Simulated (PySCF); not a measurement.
Gas-phase reaction: 2 SiO + 4 HOF = 2 SiF₂(OH)₂ + O₂

Method: PySCF energies (xtb for GFN2) plus ideal-gas RRHO corrections (1 bar). † marks an energy on the PBE0/def2-TZVP geometry and frequencies; other levels use their own. MP2 and CCSD(T) freeze the core. 6-31G* has spherical d functions here. Open shells (unrestricted): O₂ (multiplicity 3); the rest are closed-shell singlets. GFN2 has no spin-polarisation term. B3LYP is the form with VWN-RPA correlation. No R ln 2 is added for the mirror-image form of SiF₂(OH)₂. SiF₂(OH)₂: computed as isolated molecules; such fragments, hydroxides, amides, oligomers or adducts are transient or little studied in the gas. MP2 isn't extrapolated to the basis-set limit; its ΔH°(298 K) is -2377.8 kJ in def2-SVP and -2493.4 kJ in def2-TZVPP. CCSD(T) isn't extrapolated to the basis-set limit; its ΔH°(298 K) is -2261.2 kJ in def2-SVP and -2400.9 kJ in def2-TZVPP. The harmonic model lacks anharmonicity and excited electronic states, which grow with temperature; levels with a mode under 35 cm⁻¹ are left out. Internal rotation in SiF₂(OH)₂ is treated as a harmonic vibration of one conformer, which makes the entropy rough. Warning, large T1 diagnostic: SiO (CCSD(T)/def2-TZVPP†).

```json
[
 {"level": "B3LYP/6-31G*", "ΔE electronic, kJ": "-2284", "ΔH°(298 K), kJ": "-2264", "ΔS°(298 K), J/K": "-471", "ΔG°(800 K), kJ": "-1897"},
 {"level": "B3LYP/def2-TZVP†", "ΔE electronic, kJ": "-2362", "ΔH°(298 K), kJ": "-2344", "ΔS°(298 K), J/K": "-472", "ΔG°(800 K), kJ": "-1976"},
 {"level": "CCSD(T)/def2-TZVPP†", "ΔE electronic, kJ": "-2419", "ΔH°(298 K), kJ": "-2401", "ΔS°(298 K), J/K": "-472", "ΔG°(800 K), kJ": "-2033"},
 {"level": "GFN2-xTB", "ΔE electronic, kJ": "-1706", "ΔH°(298 K), kJ": "-1684", "ΔS°(298 K), J/K": "-452", "ΔG°(800 K), kJ": "-1333"},
 {"level": "HF/6-31G*", "ΔE electronic, kJ": "-2592", "ΔH°(298 K), kJ": "-2578", "ΔS°(298 K), J/K": "-466", "ΔG°(800 K), kJ": "-2215"},
 {"level": "MP2/def2-SVP†", "ΔE electronic, kJ": "-2396", "ΔH°(298 K), kJ": "-2378", "ΔS°(298 K), J/K": "-472", "ΔG°(800 K), kJ": "-2010"},
 {"level": "PBE0/def2-SVP†", "ΔE electronic, kJ": "-2357", "ΔH°(298 K), kJ": "-2338", "ΔS°(298 K), J/K": "-472", "ΔG°(800 K), kJ": "-1971"},
 {"level": "PBE0/def2-TZVP", "ΔE electronic, kJ": "-2432", "ΔH°(298 K), kJ": "-2414", "ΔS°(298 K), J/K": "-472", "ΔG°(800 K), kJ": "-2046"},
 {"level": "r2SCAN/def2-TZVP†", "ΔE electronic, kJ": "-2475", "ΔH°(298 K), kJ": "-2457", "ΔS°(298 K), J/K": "-472", "ΔG°(800 K), kJ": "-2089"}
]
```
ΔH° is lowest at HF/6-31G* and highest at GFN2-xTB. No reference value is set beside these.
